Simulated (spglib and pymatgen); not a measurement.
## Ta2Be: one structure

A powder of Ta2Be is tetragonal.

Simulated powder pattern, Fe Kα, λ = 1.93735 Å (kinematic, ideal powder, no thermal factors, no anomalous dispersion; the 18 strongest lines at most, above 1 %, up to 2θ = 90°):

```tsv
2θ (°)	I/Imax (%)
26.31	14
37.55	14
46.56	23
48.48	100
54.16	1.3
54.26	5.7
61.19	13
61.29	8.8
80.14	4.3
80.23	12
86.13	9.1
87.63	16
87.81	22
```

### Question
What lattice and cell parameters give these lines?

### Answer
Centring I, a = b = 6.0189 Å, c = 4.9023 Å, α = β = γ = 90.00°. Lines: 26.31° (110), 37.55° (200), 46.56° (002), 48.48° (211), 54.16° (220), 54.26° (112), 61.19° (310), 61.29° (202), 80.14° (400), 80.23° (312), 86.13° (330), 87.63° (411), 87.81° (213). The structure behind the pattern has space group I4/mcm (No. 140); the lines alone need not fix it.

The structure is the DFT-relaxed one (GGA, GGA+U or r2SCAN) of Materials Project entry mp-11278. Analysis: spglib and pymatgen, 0.01 Å.
